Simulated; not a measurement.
Species: C2H4O2S, SMILES `COC(=O)S` (C–O–C–S torsion 180°, O–C–S–H torsion 0°) (charge 0, multiplicity 1), formula C2H4O2S.

Question: How many basis functions does frozen-core CCSD(T)/cc-pVTZ // B3LYP-D3(BJ)/def2-TZVP use, how many core orbitals are frozen, and how many electrons are correlated?

Answer: 210 basis functions and 9 frozen orbitals, which leaves 30 correlated electrons. Core time is of the order of minutes.
